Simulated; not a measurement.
Related cells compared by their work function (top / bottom face where they differ).

Cell A: a slab of ZrN (rock salt, Fm-3m) cut along (100), 8 atoms, oblique cell of 3.25 × 4.59 Å (10.6 Å²), symmetry P4/nmm, 7.0 Å thick under 16 Å of vacuum, in-plane vectors held at the crystal's; planes from bottom to top: ZrN × 4; all atoms within 0.5 Å of the crystal's sites, so no reconstruction; partly filled levels (a metallic host or states in the gap) with PBE; spin state with PBE: run without spin, k-point mesh 13×9×1.
```
CELL_PARAMETERS angstrom
      3.24859     0.00000     0.00000
     -3.24859     3.24859     0.00000
      0.00000     0.00000    22.89130
ATOMIC_POSITIONS crystal
  N  0.00000 0.00000 0.44818
  N  0.00000 0.50000 0.34781
  N  0.00000 0.00000 0.65219
  N  0.00000 0.50000 0.55182
  Zr 0.00000 0.00000 0.35439
  Zr 0.00000 0.50000 0.45116
  Zr 0.00000 0.00000 0.54884
  Zr 0.00000 0.50000 0.64561
```

Cell B: a slab of ZrN (rock salt, Fm-3m) cut along (100), 9 atoms, oblique cell of 3.25 × 4.59 Å (10.6 Å²), symmetry P4mm, 9.3 Å thick under 15 Å of vacuum, in-plane vectors held at the crystal's; planes from bottom to top: ZrN × 3 | N | Zr | O; added, foreign or displaced atoms, above the top plane: O bound to 1 Zr at 1.73 Å; partly filled levels (a metallic host or states in the gap) with PBE; spin state with PBE: run without spin, k-point mesh 13×9×1.
```yaml
crystal:
  lattice:
    - [3.24859, 0.00000, 0.00000]
    - [-3.24859, 3.24859, 0.00000]
    - [0.00000, 0.00000, 24.74358]
  atoms:
    - { symbol: N, position: [0.00000, 0.00000, 0.41073] }
    - { symbol: N, position: [0.00000, 0.50000, 0.31421] }
    - { symbol: N, position: [0.00000, 0.00000, 0.59495] }
    - { symbol: N, position: [0.00000, 0.50000, 0.50153] }
    - { symbol: Zr, position: [0.00000, 0.00000, 0.32069] }
    - { symbol: Zr, position: [0.00000, 0.50000, 0.40964] }
    - { symbol: Zr, position: [0.00000, 0.00000, 0.51243] }
    - { symbol: Zr, position: [0.00000, 0.50000, 0.62166] }
    - { symbol: O, position: [0.00000, 0.50000, 0.69141] }
```

Plane-wave PAW calculations with the program, its default PAW set, cutoff 420 eV, 500 eV for r2SCAN. The structures are at rest with PBE, within the held lattices; other levels are single points on them. Neutral cells; Fermi-Dirac smearing of at most 0.05 eV in the solids, energies taken to zero width. The lattices are those relaxed with PBE, so at other levels the solids can be strained, which adds to the spread. No structure search was made; lower ones may exist. No correction for cell size. The runs are scalar-relativistic, without spin-orbit coupling. A dispersion term ran beside these levels; it doesn't touch the electrons. Vacuum level less Fermi level; the slabs are metallic.

Q: Give the work function (top / bottom face where they differ) (eV) at the level r2SCAN, cell by cell.

A: 
| system | r2SCAN |
|---|---|
| A | 1.98 |
| B | 10.17 / 2.17 |

With r2SCAN the top face's value of B exceeds that of A by 8.19 eV.

Q: How do the other levels compare?

A: 
```
cell          PBE
----  -----------
A            2.14
B     9.87 / 2.33
```

With PBE the top face's value of B exceeds that of A by 7.73 eV.
